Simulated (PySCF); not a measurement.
Gas-phase reaction: 2 SiHF3 + 2 HF ⇌ 2 SiH2F + 3 F2

Computed with PySCF (xtb for GFN2) and rigid-rotor harmonic-oscillator thermochemistry at 1 bar. † marks an energy on the PBE0/def2-TZVP geometry and frequencies; other levels use their own. MP2 freezes the core. 6-31G* has spherical d functions here. Open shells (unrestricted): SiH2F (multiplicity 2); the rest are closed-shell singlets. GFN2 has no spin-polarisation term. B3LYP is the form with VWN-RPA correlation. SiH2F: computed as isolated molecules; such fragments, hydroxides, amides, oligomers or adducts are transient or little studied in the gas. MP2 isn't extrapolated to the basis-set limit.

| level | ΔH°(298 K), kJ |
|---|---|
| B3LYP/6-31G* | 2326 |
| BLYP/def2-TZVP† | (withheld) |
| GFN2-xTB | (withheld) |
| HF/6-31G* | 2505 |
| MP2/def2-SVP† | 2514 |
| MP2/def2-TZVPP† | (withheld) |

Question: What belongs in the gaps?

Answer: 
- BLYP/def2-TZVP†, ΔH°(298 K), kJ: 2367
- GFN2-xTB, ΔH°(298 K), kJ: 2045
- MP2/def2-TZVPP†, ΔH°(298 K), kJ: 2663
